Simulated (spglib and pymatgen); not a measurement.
```
CELL_PARAMETERS angstrom
      6.77034     0.00000     0.00000
      0.00000     4.44972     0.00000
      0.00000     0.00000     5.44025
ATOMIC_POSITIONS crystal
  Lu 0.18172 0.25000 0.64218
  Lu 0.81828 0.75000 0.35782
  Lu 0.31828 0.75000 0.14218
  Lu 0.68172 0.25000 0.85782
  Pt 0.04335 0.25000 0.15760
  Pt 0.95665 0.75000 0.84240
  Pt 0.45665 0.75000 0.65760
  Pt 0.54335 0.25000 0.34240
```

Question: Write the same structure as an XYZ file.

Answer: 
```xyz
8
Lattice="6.7703 0.0000 0.0000 0.0000 4.4497 0.0000 0.0000 0.0000 5.4402" Properties=species:S:1:pos:R:3 pbc="T T T"
Lu     1.2303     1.1124     3.4936
Lu     5.5400     3.3373     1.9466
Lu     2.1549     3.3373     0.7735
Lu     4.6155     1.1124     4.6668
Pt     0.2935     1.1124     0.8574
Pt     6.4768     3.3373     4.5829
Pt     3.0917     3.3373     3.5775
Pt     3.6787     1.1124     1.8627
```

Coordinates from mp-1025438 of the Materials Project (computed, not measured). (spglib and pymatgen; tolerance 0.01 Å.)
